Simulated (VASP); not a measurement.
**A VASP study of HgPb (PBE + TS): structure first, properties next**

Wanted: the relaxed cell of HgPb and its properties. The steps: first try, full relaxation (PBE + TS), second relaxation, density, ELF and potential (PBE + TS), bands along the symmetry lines (PBE + TS), density of states (PBE + TS), bands along the symmetry lines (PBE + TS + SOC), volume scan with PBE + TS and fit for PBE + TS. The cell is invented: it takes the structure of a Materials Project entry for CaPb (space group 123 there), with some of its atoms replaced by other elements, volume scaled by an estimate. It may not be a known or stable phase. The atoms of the start are displaced at random from the sites of a P4/mmm cell.

Calculated with VASP 6.6.1; PBE with TS; plane waves and PAW (Pb_d, Hg), in the first sound run; inputs show where later runs differ.

Most raw output is cut from this account.

## Step 1: The structure

Before any relaxation, the start is as follows. The structure is monoclinic, space group Pm (No. 6). That holds within 0.01 Å; VASP, at its tighter tolerance, finds 1 operation. The conventional cell has a = 3.243 Å, b = 3.243 Å, c = 4.208 Å, α = 90.00°, β = 90.00°, γ = 90.00°. Nearest to Pb lie 8 Hg at 3.09 to 3.14 Å and 4 Pb at 3.24 Å. Hg has 8 Pb at 3.09 to 3.14 Å and 4 Hg at 3.24 Å nearest. It derives from CaPb. It takes the structure of a Materials Project entry for CaPb (space group 123 there), with some of its atoms replaced by other elements, volume scaled by an estimate. Farther neighbours are not listed. That group holds within 0.01 Å; judged at 0.001 Å it is P1 (No. 1).

As a file:

```xyz
2
Lattice="3.2430 0.0000 0.0000 0.0000 3.2430 0.0000 0.0000 0.0000 4.2076" Properties=species:S:1:pos:R:3 pbc="T T T"
Pb    1.6140    1.6112    2.0945
Hg    0.0118   -0.0074    0.0123
```

## Step 2: First try

This run is made with a changed input; what comes of it follows.

Contents of INCAR:

```
SYSTEM = HgPb
PREC = Accurate
ENCUT = 400
EDIFF = 1E-06
NELM = 56
ISMEAR = 1
SIGMA = 0.2
LREAL = .FALSE.
ALGO = Normal
GGA = PE
IVDW = 20
LORBIT = 11
LWAVE = .FALSE.
LCHARG = .FALSE.
IBRION = 3
NSW = 30
ISIF = 3
EDIFFG = -0.01
POTIM = 3
```

Contents of POSCAR:

```
HgPb
1.0
    3.2429700000      0.0000000000      0.0000000000
    0.0000000000      3.2429700000      0.0000000000
    0.0000000000      0.0000000000      4.2075740000
Pb Hg
1 1
Direct
    0.4976960000      0.4968210000      0.4977930000
    0.0036470000     -0.0022710000      0.0029210000
```

Contents of KPOINTS:

```
Automatic mesh
0
Gamma
8 8 6
0 0 0
```

The projector-augmented-wave data sets are Pb_d and Hg (PBE family, release 64).

The run is started by

```sh
mpirun -np 1 vasp_std
```

The job ended after 4.1 min (1 MPI rank of Intel Xeon Platinum 8488C (Sapphire Rapids), shared host; peak memory 0.23 GiB).

The run was stopped at its time limit, by a STOPCAR file.

By then 1 ionic step had been finished.

The fault in the input: ionic step far too long (POTIM = 3.0 and IBRION = 3). Lower POTIM, or use IBRION = 2.

## Step 3: Full relaxation (PBE + TS)

The start need not lie at this functional's minimum. ISIF = 3 frees volume, shape and positions, and EDIFFG sets the threshold on forces and stress at which the search stops.

Contents of INCAR:

```
SYSTEM = HgPb
PREC = Accurate
ENCUT = 400
EDIFF = 1E-06
NELM = 100
ISMEAR = 1
SIGMA = 0.2
LREAL = .FALSE.
ALGO = Normal
GGA = PE
IVDW = 20
LORBIT = 11
LWAVE = .FALSE.
LCHARG = .FALSE.
IBRION = 2
NSW = 60
ISIF = 3
EDIFFG = -0.01
```

POSCAR is that of step 2.

KPOINTS is that of step 2.

The run is started by

```sh
mpirun -np 1 vasp_std
```

It took 8.1 min on 1 MPI rank; peak memory 0.24 GiB.

The k-mesh is coarse for a metal. After so large a change of volume the plane waves of the start cell no longer fit, so the final stress carries a basis-set error. Dispersion corrections of this kind ignore metallic screening and tend to overbind metals.

Step by step:

| step | energy less that of the first step (eV) | largest force (eV/Å) | pressure (GPa) | volume (Å³) |
| --- | --- | --- | --- | --- |
| 1 | 0.0000 | 0.1365 | 15.64 | 44.25 |
| 2 | -0.2991 | 0.0106 | -3.87 | 59.57 |
| 3 | -0.3781 | 0.0347 | -0.04 | 53.57 |
| 4 | -0.3781 | 0.0334 | -0.20 | 53.77 |
| 5 | -0.3894 | 0.0277 | -0.26 | 53.82 |
| 6 | -0.4083 | 0.0157 | -0.23 | 53.89 |
| 7 | -0.4083 | 0.0163 | -0.22 | 53.89 |
| 8 | -0.4083 | 0.0139 | 0.15 | 53.46 |
| 9 | -0.4085 | 0.0155 | -0.02 | 53.69 |
| 10 | -0.4085 | 0.0146 | -0.04 | 53.65 |
| 11 | -0.4084 | 0.0145 | 0.06 | 53.56 |
| 12 | -0.4085 | 0.0152 | 0.02 | 53.60 |
| 13 | -0.4085 | 0.0161 | 0.04 | 53.61 |
| 14 | -0.4085 | 0.0156 | 0.00 | 53.63 |
| 15 | -0.4085 | 0.0140 | 0.00 | 53.62 |
| 16 | -0.4085 | 0.0139 | 0.01 | 53.62 |
| 17 | -0.4085 | 0.0122 | 0.01 | 53.62 |
| 18 | -0.4085 | 0.0055 | 0.01 | 53.63 |

| cell as run | before | after | change |
| --- | --- | --- | --- |
| a (Å) | 3.243 | 3.558 | +9.7 % |
| b (Å) | 3.243 | 3.558 | +9.7 % |
| c (Å) | 4.208 | 4.236 | +0.7 % |
| β (°) | 90.00 | 90.03 | +0.0 % |
| volume (Å³/atom) | 22.13 | 26.82 | +21.2 % |

The atoms that moved most (Å, as changes of fractional coordinates times the final cell):

| atom | dx | dy | dz | length |
| --- | --- | --- | --- | --- |
| Pb1 | 0.008 | 0.001 | 0.011 | 0.014 |
| Hg2 | -0.008 | -0.001 | -0.011 | 0.014 |

Final coordinates:

```xyz
2
Lattice="3.5583 0.0000 -0.0010 0.0000 3.5582 -0.0002 -0.0010 -0.0002 4.2359" Properties=species:S:1:pos:R:3 pbc="T T T"
Pb    1.7785    1.7689    2.1190
Hg    0.0049   -0.0092    0.0014
```

This step gave:

```
electrons                              : 26
bands                                  : 17
irreducible k-points                   : 196
symmetry operations                    : 1
free energy (TOTEN)                    : -4.254 eV
energy at zero smearing                : -4.255 eV
Fermi energy                           : 5.411 eV
pressure                               : 0.01188 GPa
metallic, judged on the points sampled : yes
SCF cycles over all ionic steps        : 107
```

It ends with a largest force of 0.005 eV/Å and a pressure of 0.01 GPa.

## Step 4: Second relaxation

A relaxation keeps the plane waves of the cell it began with, so it is repeated from the new cell, on a basis made for it. The mesh changes with the cell too.

INCAR is that of step 3.

Contents of POSCAR:

```
HgPb
1.0
    3.5581976700      0.0000000000      0.0000000000
    0.0000000000      4.2359485300      0.0000000000
    0.0000000000      0.0000000000      3.5582886900
Pb Hg
1 1
Direct
    0.5000000000      0.0000000000      0.4999642680
    0.0000000000      0.5000000000      0.0013787330
```

Contents of KPOINTS:

```
Automatic mesh
0
Gamma
8 6 8
0 0 0
```

The cell reached was symmetrised within 0.01 Å before this step, which raises the operations from 1 to 4, which the run then keeps.

The run is started by

```sh
mpirun -np 1 vasp_std
```

Run time: 2 min. Hardware: 1 MPI rank; peak memory 0.2 GiB.

The run keeps the 4 symmetry operations of its start, so it cannot find a distortion of lower symmetry.

The steps of the relaxation:

| step | energy less that of the first step (eV) | largest force (eV/Å) | pressure (GPa) | volume (Å³) |
| --- | --- | --- | --- | --- |
| 1 | 0.0000 | 0.0059 | 0.50 | 53.63 |
| 2 | -0.0013 | 0.0046 | -0.06 | 54.28 |
| 3 | -0.0013 | 0.0050 | -0.05 | 54.26 |
| 4 | -0.0012 | 0.0051 | -0.03 | 54.25 |
| 5 | -0.0014 | 0.0040 | -0.02 | 54.24 |
| 6 | -0.0014 | 0.0035 | 0.00 | 54.24 |
| 7 | -0.0014 | 0.0025 | 0.03 | 54.22 |
| 8 | -0.0015 | 0.0037 | 0.04 | 54.23 |

| cell as run | before | after | change |
| --- | --- | --- | --- |
| a (Å) | 3.558 | 3.582 | +0.7 % |
| b (Å) | 4.236 | 4.226 | -0.2 % |
| c (Å) | 3.558 | 3.582 | +0.7 % |
| volume (Å³/atom) | 26.82 | 27.11 | +1.1 % |

Final coordinates:

```xyz
2
Lattice="3.5823 0.0000 0.0000 0.0000 4.2255 0.0000 0.0000 0.0000 3.5823" Properties=species:S:1:pos:R:3 pbc="T T T"
Pb    1.7912    0.0000    1.7921
Hg    0.0000    2.1128    0.0039
```

This step gave:

- irreducible k-points: 100
- symmetry operations: 4
- free energy (TOTEN): -4.280 eV
- energy at zero smearing: -4.281 eV
- Fermi energy: 5.324 eV
- pressure: 0.03586 GPa
- SCF cycles over all ionic steps: 46

It ends with a largest force of 0.004 eV/Å and a pressure of 0.04 GPa.

## Step 5: Density, ELF and potential (PBE + TS)

The relaxed cell gets a fresh self-consistent run, on a basis set for its own volume, to fix the density and to check the remaining stress.

INCAR, as its differences from that of step 4:

```diff
@@ -13,6 +13,5 @@
 LWAVE = .FALSE.
-LCHARG = .FALSE.
-IBRION = 2
-NSW = 60
-ISIF = 3
-EDIFFG = -0.01
+LCHARG = .TRUE.
+ISIF = 2
+LELF = .TRUE.
+LVHAR = .TRUE.
```

Contents of POSCAR:

```
HgPb
1.0
    3.5823045000      0.0000000000      0.0000000000
    0.0000000000      3.5823045000      0.0000000000
    0.0000000000      0.0000000000      4.2255040000
Pb Hg
1 1
Direct
    0.0000000000      0.0000000000      0.0000000000
    0.5000000000      0.5000000000      0.5000000000
```

Contents of KPOINTS:

```
Automatic mesh
0
Gamma
8 8 6
0 0 0
```

The cell reached was symmetrised within 0.01 Å before this step, which raises the operations from 4 to 16, which the run then keeps.

The run is started by

```sh
mpirun -np 1 vasp_std
```

Elapsed: 28 s, on 1 MPI rank; peak memory 0.17 GiB.

This step gave:

```
SCF cycles           : 11
irreducible k-points : 60
symmetry operations  : 16
Fermi energy         : 5.325 eV
pressure             : 0.04076 GPa
```

Valence electrons inside each PAW sphere by angular momentum. Sphere charges, by row:

| atom | s (e) | p (e) | d (e) | tot (e) |
| --- | --- | --- | --- | --- |
| Pb1 | 1.408 | 0.692 | 9.818 | 11.92 |
| Hg2 | 0.897 | 0.269 | 9.304 | 10.47 |

ELF in the ac plane at fractional y = 0.000, with atoms of Pb within 0.2 Å of it. It is the smooth field of the valence electrons, not physical close to the nuclei.

Values, 16 rows by 14 columns, each cell a mean:
```
0.19 0.14 0.27 0.47 0.44 0.31 0.22 0.17 0.24 0.33 0.47 0.43 0.23 0.14
0.19 0.26 0.40 0.49 0.39 0.29 0.21 0.17 0.22 0.30 0.42 0.48 0.37 0.23
0.41 0.45 0.48 0.43 0.32 0.25 0.18 0.16 0.20 0.26 0.34 0.45 0.48 0.44
0.46 0.44 0.39 0.31 0.25 0.20 0.16 0.16 0.17 0.21 0.26 0.33 0.40 0.45
0.33 0.31 0.28 0.23 0.19 0.16 0.15 0.14 0.15 0.16 0.20 0.24 0.28 0.32
0.21 0.20 0.17 0.15 0.14 0.14 0.13 0.13 0.13 0.14 0.14 0.16 0.18 0.20
0.11 0.11 0.11 0.12 0.12 0.12 0.12 0.12 0.12 0.12 0.12 0.12 0.11 0.11
0.08 0.08 0.10 0.11 0.12 0.12 0.12 0.12 0.12 0.12 0.12 0.11 0.09 0.08
0.10 0.10 0.11 0.12 0.12 0.12 0.12 0.12 0.12 0.12 0.12 0.11 0.10 0.10
0.18 0.17 0.15 0.14 0.13 0.13 0.13 0.13 0.13 0.13 0.14 0.14 0.16 0.17
0.29 0.27 0.24 0.20 0.17 0.15 0.14 0.14 0.14 0.15 0.18 0.21 0.25 0.28
0.43 0.41 0.36 0.29 0.23 0.19 0.16 0.15 0.16 0.19 0.25 0.31 0.37 0.42
0.46 0.48 0.47 0.39 0.29 0.23 0.18 0.16 0.19 0.24 0.31 0.42 0.48 0.47
0.25 0.31 0.43 0.48 0.37 0.28 0.20 0.17 0.22 0.29 0.40 0.48 0.41 0.29
0.16 0.15 0.30 0.48 0.43 0.31 0.22 0.17 0.24 0.32 0.46 0.45 0.26 0.14
0.51 0.17 0.23 0.45 0.45 0.32 0.23 0.18 0.24 0.34 0.48 0.41 0.19 0.19
```
Columns run along a (3.6 Å), rows up along c (4.2 Å). Atoms in or near the plane, at fractional coordinates: Pb at (0.00, 0.00).

Electrostatic potential energy in the ac plane at fractional y = 0.000, with atoms of Pb within 0.2 Å of it. With pseudopotentials it is smooth inside the atoms' cores, unlike the true potential.

Ten even steps from '0' (-87 eV) to '9' (3 eV), each cell a mean:
```
00258999997410
11368999998631
45689999999864
78899999999988
99999999999999
99999999999999
99999999999999
99999999999999
99999999999999
99999999999999
99999999999999
88999999999998
56789999999875
12479999998642
00258999997410
00148999997410
```
Columns run along a (3.6 Å; values clipped at the 3rd and 97th percentile), rows up along c (4.2 Å). Atoms in or near the plane, at fractional coordinates: Pb at (0.00, 0.00).

Valence density in the ac plane at fractional y = 0.000, with atoms of Pb within 0.2 Å of it. It is the smooth field of the valence electrons, not physical close to the nuclei.

Ten even steps from '0' (0.1 e/Å³) to '9' (8.0 e/Å³), each cell a mean:
```
86410000000247
54210000000134
22100000000012
00000000000000
00000000000000
00000000000000
00000000000000
00000000000000
00000000000000
00000000000000
00000000000000
00000000000000
11000000000001
43200000000124
76410000000246
98420000000258
```
Columns run along a (3.6 Å), rows up along c (4.2 Å). Atoms in or near the plane, at fractional coordinates: Pb at (0.00, 0.00).

The pressure is 0.04 GPa and the largest force 0.000 eV/Å.

## Step 6: Bands along the symmetry lines (PBE + TS)

The mesh alone shows little of the dispersion and can miss band extrema, so KPOINTS_OPT adds a path through the symmetry points after the self-consistent cycle.

INCAR, as its differences from that of step 5:

```diff
@@ -13,5 +13,2 @@
 LWAVE = .FALSE.
-LCHARG = .TRUE.
-ISIF = 2
-LELF = .TRUE.
-LVHAR = .TRUE.
+LCHARG = .FALSE.
```

POSCAR is that of step 5.

KPOINTS is that of step 5.

Contents of KPOINTS_OPT:

```
Line mode
16
Line-mode
Reciprocal
  0.00000000   0.00000000   0.00000000 GAMMA
  0.00000000   0.50000000   0.00000000 X

  0.00000000   0.50000000   0.00000000 X
  0.50000000   0.50000000   0.00000000 M

  0.50000000   0.50000000   0.00000000 M
  0.00000000   0.00000000   0.00000000 GAMMA

  0.00000000   0.00000000   0.00000000 GAMMA
  0.00000000   0.00000000   0.50000000 Z

  0.00000000   0.00000000   0.50000000 Z
  0.00000000   0.50000000   0.50000000 R

  0.00000000   0.50000000   0.50000000 R
  0.50000000   0.50000000   0.50000000 A

  0.50000000   0.50000000   0.50000000 A
  0.00000000   0.00000000   0.50000000 Z

  0.00000000   0.50000000   0.00000000 X
  0.00000000   0.50000000   0.50000000 R

  0.50000000   0.50000000   0.00000000 M
  0.50000000   0.50000000   0.50000000 A
```

The run is started by

```sh
mpirun -np 1 vasp_std
```

Elapsed: 55 s, on 1 MPI rank; peak memory 0.19 GiB.

Spin-orbit coupling is off here; it can split and shift levels that hold much weight on Pb and Hg by tenths of an eV or more.

The electronic bands at the labelled points (eV, zero at the Fermi level; # counts the bands kept in this run):

| point | #5 | #6 | #7 | #8 | #9 | #10 |
| --- | --- | --- | --- | --- | --- | --- |
| Γ | -6.75 | -6.64 | -1.69 | -0.69 | 2.31 | 2.31 |
| 0.47 of the way | -6.77 | -6.76 | -3.16 | 0.33 | 1.34 | 3.21 |
| X | -6.93 | -6.76 | -5.26 | 2.79 | 2.89 | 3.06 |
| 0.47 of the way | -6.86 | -6.60 | -4.85 | 0.39 | 1.42 | 3.00 |
| M | -6.37 | -5.52 | -2.74 | -2.74 | -2.32 | 3.31 |
| 0.47 of the way | -6.88 | -6.80 | -3.31 | -0.94 | 1.61 | 3.12 |
| Γ | -6.75 | -6.64 | -1.69 | -0.69 | 2.31 | 2.31 |
| 0.47 of the way | -6.82 | -6.65 | -4.53 | 2.33 | 2.98 | 2.98 |
| Z | -6.90 | -6.65 | -6.23 | 4.43 | 4.43 | 4.99 |
| 0.47 of the way | -6.74 | -6.65 | -5.80 | -0.12 | 1.43 | 4.77 |
| R | -6.58 | -5.68 | -3.44 | -3.33 | -2.98 | 5.29 |
| 0.47 of the way | -6.55 | -5.89 | -2.89 | -2.39 | -1.88 | 2.18 |
| A | -6.61 | -6.37 | -1.54 | -0.13 | -0.13 | 1.18 |
| 0.53 of the way | -6.80 | -6.29 | -5.13 | -0.19 | 1.42 | 1.54 |
| Z | -6.90 | -6.65 | -6.23 | 4.43 | 4.43 | 4.99 |
| jump to X | -6.93 | -6.76 | -5.26 | 2.79 | 2.89 | 3.06 |
| 0.53 of the way | -6.77 | -6.52 | -4.88 | -1.20 | -0.62 | 5.25 |
| R | -6.58 | -5.68 | -3.44 | -3.33 | -2.98 | 5.29 |
| jump to M | -6.37 | -5.52 | -2.74 | -2.74 | -2.32 | 3.31 |
| 0.47 of the way | -6.37 | -5.88 | -2.06 | -1.93 | -1.93 | 2.10 |
| A | -6.61 | -6.37 | -1.54 | -0.13 | -0.13 | 1.18 |

Of the projections kept (Pb, Hg), the largest for each band there, as a share of the weight inside these atoms' spheres; weight between the spheres isn't counted:

| point | #5 | #6 | #7 | #8 | #9 | #10 |
| --- | --- | --- | --- | --- | --- | --- |
| Γ | Hg 1.00 | Hg 1.00 | Hg 0.60 | Pb 0.69 | Pb 0.75 | Pb 0.75 |
| X | Hg 0.99 | Hg 1.00 | Hg 0.89 | Pb 0.82 | Hg 0.56 | Hg 0.54 |
| M | Hg 1.00 | Hg 0.54 | Pb 0.71 | Pb 0.71 | Hg 0.96 | Pb 1.00 |
| Γ | Hg 1.00 | Hg 1.00 | Hg 0.60 | Pb 0.69 | Pb 0.75 | Pb 0.75 |
| Z | Hg 0.99 | Hg 1.00 | Hg 0.93 | Pb 0.90 | Pb 0.90 | Pb 0.52 |
| R | Hg 1.00 | Hg 0.69 | Pb 0.74 | Hg 0.96 | Pb 0.59 | Pb 1.00 |

There is no gap at this level.

## Step 7: Density of states (PBE + TS)

Here the states are counted by energy and projected on the atoms. The mesh is finer than in the run before.

INCAR, as its differences from that of step 6:

```diff
@@ -5,3 +5,3 @@
 NELM = 100
-ISMEAR = 1
+ISMEAR = -5
 SIGMA = 0.2
@@ -14 +14,2 @@
 LCHARG = .FALSE.
+NEDOS = 2001
```

POSCAR is that of step 6.

Contents of KPOINTS:

```
Automatic mesh
0
Gamma
11 11 9
0 0 0
```

The run is started by

```sh
mpirun -np 1 vasp_std
```

Elapsed: 64 s, on 1 MPI rank; peak memory 0.2 GiB.

With tetrahedra the forces and stress of a metal are not exact derivatives of the energy.

Numbers from this step:

- SCF cycles: 12
- irreducible k-points: 105
- free energy (TOTEN): -4.260 eV
- Fermi energy: 5.277 eV
- pressure: 0.1625 GPa
- DOS at the Fermi level, one point of the energy grid: 0.9967 states/eV/cell

The density of states has structure finer than the step of the table below, so its rows give means over 0.5 eV, whole bins alone (the curve runs from -12.0 to 2.10 eV). Peaks (eV: height): total -7.03: 16.4, -6.72: 21.4; Hg d -7.03: 14.4, -6.72: 19.9.

States under -12.0 eV and over 2.1 eV are left out. Density of states against energy, zero at the Fermi level; means over each step; values in states/eV/cell:

| energy (eV) | total | Hg d |
| --- | --- | --- |
| -11.5 | 0 | 0 |
| -11.0 | 0.0248 | 2.3e-5 |
| -10.5 | 0.245 | 0.00109 |
| -10.0 | 0.462 | 0.00804 |
| -9.5 | 0.817 | 0.0483 |
| -9.0 | 1.32 | 0.200 |
| -8.5 | 0.868 | 0.234 |
| -8.0 | 0.235 | 0.0992 |
| -7.5 | 0.310 | 0.245 |
| -7.0 | 12.8 | 11.3 |
| -6.5 | 6.05 | 5.41 |
| -6.0 | 1.42 | 0.859 |
| -5.5 | 0.198 | 0.0466 |
| -5.0 | 0.426 | 0.0818 |
| -4.5 | 0.822 | 0.115 |
| -4.0 | 1.10 | 0.101 |
| -3.5 | 0.827 | 0.0476 |
| -3.0 | 0.408 | 0.0144 |
| -2.5 | 0.348 | 0.0101 |
| -2.0 | 0.461 | 0.0167 |
| -1.5 | 0.675 | 0.0284 |
| -1.0 | 1.11 | 0.0491 |
| -0.5 | 1.02 | 0.0416 |
| 0.0 | 0.994 | 0.0351 |
| 0.5 | 0.864 | 0.0383 |
| 1.0 | 0.955 | 0.0455 |
| 1.5 | 0.959 | 0.0430 |

The finer mesh and the other smearing move the Fermi level by -0.05 eV from the 8×8×6 run, a small shift, which tests the Fermi level alone.

(Part 1 of 2 ends here.)

[Lines on the potential files, build, host, timing and source positions are cut from VASP's logs without a mark.]

[Logs are printed without paths, hosts, clocks, repeated set-up lines and the standing remarks that a program may print on its own settings, such as how far it seeks lower states.]

[Hosts, paths, dates, database ids (printed as entryN), source tags and the programs' standing remarks are cut or masked in the printed files.]

[A measured line is paired with the nearest computed mode of its activity, which favours agreement.]

[In band tables of VASP the shares of atoms and orbitals are scaled to a sum of 1 inside the atoms' spheres.]
